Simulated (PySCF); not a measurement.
Gas-phase reaction: Ga₂H₆ + 3 C₂H₄ → 2 Ga(CH₃)₃

Energies from PySCF, thermal terms from the rigid-rotor harmonic-oscillator model, ideal gas at 1 bar. † marks an energy on the PBE0/def2-TZVP geometry and frequencies; other levels use their own. 6-31G* has spherical d functions here. All species are closed-shell singlets. B3LYP is the form with VWN-RPA correlation. Ga: all electrons, no relativistic terms. Ga₂H₆: computed as isolated molecules; such fragments, hydroxides, amides, oligomers or adducts are transient or little studied in the gas.

B3LYP/def2-TZVP† gives ΔH°(298 K) = -326 kJ.

Task: What do LDA/def2-TZVP†, HF/6-31G*, r2SCAN/def2-TZVP† give?

Result: LDA/def2-TZVP†: -420 kJ; HF/6-31G*: -328 kJ; r2SCAN/def2-TZVP†: -373 kJ. For scale, ΔH°(298 K) is -326 kJ at this level, -371 kJ at ωB97M-V/def2-TZVP†, and runs from -420 to -290 kJ over the 18 levels computed.
